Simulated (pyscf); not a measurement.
PySCF, gas phase, ωB97X-D3(BJ)/def2-SVP geometries.

What is the homolytic dissociation enthalpy (298 K, ωB97M-D3(BJ)/def2-TZVP) of the Ge–Sn bond of H₃C–GeH₂–Sn(CH₃)(CH₃)–CH₃ (SMILES [CH3][GeH2][Sn]([CH3])([CH3])[CH3]), to H₃C–GeH₂• + H₃C–Sn•(CH₃)–CH₃?

Ge–Sn to H₃C–GeH₂• + H₃C–Sn•(CH₃)–CH₃: 2.70 eV. The 7 functionals that were run give +2.42 (M06-2X) to +3.14 eV (ωB97X-D3(BJ)). Other isomers of H₃C–GeH₂•, H₃C–Sn•(CH₃)–CH₃ were not searched in full and may lie lower. Elements up to Kr have no core potential and no relativistic terms here. Elements past Kr carry the def2 core potentials, without spin-orbit coupling.
